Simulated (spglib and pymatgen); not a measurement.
# CoSnH12(OF)6: one structure

```yaml
crystal:
  lattice:
    - [4.96757, 2.86803, 3.36626]
    - [-4.96757, 2.86803, 3.36626]
    - [0.00000, -5.73606, 3.36626]
  atoms:
    - { symbol: Co, position: [0.50000, 0.50000, 0.50000] }
    - { symbol: Sn, position: [0.00000, 0.00000, 0.00000] }
    - { symbol: H, position: [0.69709, 0.54381, 0.89384] }
    - { symbol: H, position: [0.30291, 0.45619, 0.10616] }
    - { symbol: H, position: [0.89384, 0.69709, 0.54381] }
    - { symbol: H, position: [0.10616, 0.30291, 0.45619] }
    - { symbol: H, position: [0.54381, 0.89384, 0.69709] }
    - { symbol: H, position: [0.45619, 0.10616, 0.30291] }
    - { symbol: H, position: [0.66969, 0.30825, 0.80328] }
    - { symbol: H, position: [0.33031, 0.69175, 0.19672] }
    - { symbol: H, position: [0.80328, 0.66969, 0.30825] }
    - { symbol: H, position: [0.19672, 0.33031, 0.69175] }
    - { symbol: H, position: [0.30825, 0.80328, 0.66969] }
    - { symbol: H, position: [0.69175, 0.19672, 0.33031] }
    - { symbol: O, position: [0.79002, 0.61659, 0.43887] }
    - { symbol: O, position: [0.20998, 0.38341, 0.56113] }
    - { symbol: O, position: [0.43887, 0.79002, 0.61659] }
    - { symbol: O, position: [0.56113, 0.20998, 0.38341] }
    - { symbol: O, position: [0.61659, 0.43887, 0.79002] }
    - { symbol: O, position: [0.38341, 0.56113, 0.20998] }
    - { symbol: F, position: [0.84311, 0.74477, 0.06659] }
    - { symbol: F, position: [0.15689, 0.25523, 0.93341] }
    - { symbol: F, position: [0.06659, 0.84311, 0.74477] }
    - { symbol: F, position: [0.93341, 0.15689, 0.25523] }
    - { symbol: F, position: [0.74477, 0.06659, 0.84311] }
    - { symbol: F, position: [0.25523, 0.93341, 0.15689] }
```

Task: Write the same structure as an XYZ file.

Result: 
```xyz
26
Lattice="4.9676 2.8680 3.3663 -4.9676 2.8680 3.3663 0.0000 -5.7361 3.3663" Properties=species:S:1:pos:R:3 pbc="T T T"
Co     0.0000     0.0000     5.0494
Sn     4.9676     2.8680     3.3663
H      0.7614    -1.5682     7.1861
H     -0.7614     1.5682     2.9127
H      0.9774     1.4435     7.1861
H     -0.9774    -1.4435     2.9127
H     -1.7388     0.1247     7.1861
H      1.7388    -0.1247     2.9127
H      1.7955    -1.8029     5.9960
H     -1.7955     1.8029     4.1027
H      0.6636     2.4564     5.9960
H     -0.6636    -2.4564     4.1027
H     -2.4591    -0.6535     5.9960
H      2.4591     0.6535     4.1027
O      0.8615     1.5168     6.2124
O     -0.8615    -1.5168     3.8864
O     -1.7444    -0.0123     6.2124
O      1.7444     0.0123     3.8864
O      0.8828    -1.5045     6.2124
O     -0.8828     1.5045     3.8864
F      0.4885     4.1721     5.5694
F     -0.4885    -4.1721     4.5294
F     -3.8574    -1.6630     5.5694
F      3.8574     1.6630     4.5294
F      3.3689    -2.5091     5.5694
F     -3.3689     2.5091     4.5294
```

Structure: Materials Project mp-24003, relaxed with DFT. (spglib and pymatgen; tolerance 0.01 Å.)
